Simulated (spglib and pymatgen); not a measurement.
SrNiF6: one structure

```
SrNiF6
1.0
    3.55213     2.05082     2.20367
   -3.55213     2.05082     2.20367
    0.00000    -4.10165     2.20367
Sr Ni F
1 1 6
Direct
  0.50000   0.50000   0.50000
  0.00000   0.00000   0.00000
  0.72210   0.72210   0.06795
  0.27790   0.27790   0.93205
  0.06795   0.72210   0.72210
  0.93205   0.27790   0.27790
  0.72210   0.06795   0.72210
  0.27790   0.93205   0.27790
```

Give the reciprocal lattice vectors (with 2π) and the volume of the Brillouin zone.

rows in 1/Å:
```
 0.8844   0.5106   0.9504
-0.8844   0.5106   0.9504
 0.0000  -1.0212   0.9504
```

Zone volume 2.575 Å⁻³.

How many irreducible k-points remain of a Γ-centred 6×6×6 mesh, with time reversal?

32 of 216.

Structure: Materials Project mp-555718, relaxed with DFT. Analysis: spglib and pymatgen, 0.01 Å.
